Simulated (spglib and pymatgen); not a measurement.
```cif
data_O48Pr32
_chemical_formula_sum 'Pr32 O48'
_space_group_name_H-M_alt 'Ia-3'
_space_group_IT_number 206
_space_group_name_Hall '-I 2b 2c 3'
_cell_length_a 11.24098
_cell_length_b 11.24098
_cell_length_c 11.24098
_cell_angle_alpha 90.000
_cell_angle_beta 90.000
_cell_angle_gamma 90.000
loop_
_atom_site_label
_atom_site_type_symbol
_atom_site_symmetry_multiplicity
_atom_site_Wyckoff_symbol
_atom_site_fract_x
_atom_site_fract_y
_atom_site_fract_z
_atom_site_occupancy
Pr1 Pr 24 d 0.00000 0.25000 0.27996 1
Pr2 Pr 8 a 0.00000 0.00000 0.00000 1
O1 O 48 e 0.10087 0.35935 0.12821 1
```

Task: Compute the powder pattern for Fe Kα radiation (λ = 1.93735 Å).

Result: Simulated powder pattern, Fe Kα, λ = 1.93735 Å (kinematic, ideal powder, no thermal factors, no anomalous dispersion; the 30 strongest lines at most, above 1 %, up to 2θ = 90°):

```csv
2θ (°),I/Imax (%),hkl
24.37,9.0,(211)
34.74,100,(222)
37.62,1.2,(321)+(312)
40.33,33,(400)
42.89,5.0,(411)
47.68,3.5,(332)
52.13,6.9,(431)+(413)
56.33,2.0,(521)+(512)
58.35,40,(440)
60.33,2.0,(433)
64.17,4.5,(611)+(523)
67.90,3.3,(541)+(514)
69.73,32,(622)
71.53,5.5,(631)+(613)
73.31,6.5,(444)
75.08,2.1,(534)+(543)
78.58,2.9,(633)+(712)
80.31,1.3,(624)+(642)
85.46,2.6,(651)+(615)
87.16,5.2,(800)
88.87,4.1,(811)+(741)
```

The structure is the DFT-relaxed one (GGA, GGA+U or r2SCAN) of Materials Project entry mp-16705. By spglib and pymatgen, symprec 0.01 Å.
